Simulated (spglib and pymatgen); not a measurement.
Film: LaHg2, P-3m1 (No. 164), a = b = 5.1568 Å, c = 3.5101 Å, α = β = 90.00°, γ = 120.00°.

Substrate: TiO2, P4₂/mnm (No. 136), a = b = 4.5998 Å, c = 2.9592 Å, α = β = γ = 90.00°; face (100).

How well do low-index faces of LaHg2 match TiO2 (100)? Give a small common cell within about 3 % in length and 1 % in angle.

One answer among several that fit: lattice matching after Zur and McGill, cells up to 250 Å², about 3 % in length and 1 % in angle, strain as put on the film; geometry alone, chemistry at the interface ignored.

| film face | film meshes | substrate meshes | area (Å²) | side 1 (Å) | side 2 (Å) | angle (°) | strain 1 (%) | strain 2 (%) |
|---|---|---|---|---|---|---|---|---|
| (001) | 7 | 12 | 163.3 | 9.20 | 18.34 | 75.5 | +3.0 | -1.4 |
| (100) | 13 | 18 | 245.0 | 14.99 | 17.42 | 69.7 | +1.7 | +2.6 |
| (110) | 4 | 9 | 122.5 | 8.88 | 13.80 | 90.0 | -0.6 | -1.7 |
| (012) | 3 | 11 | 149.7 | 9.66 | 15.49 | 89.4 | +0.7 | +0.2 |

TiO2: Coordinates from mp-2657 of the Materials Project (computed, not measured).

The structure is the DFT-relaxed one (GGA, GGA+U or r2SCAN) of Materials Project entry mp-1062935. Worked out with spglib and pymatgen to 0.01 Å.
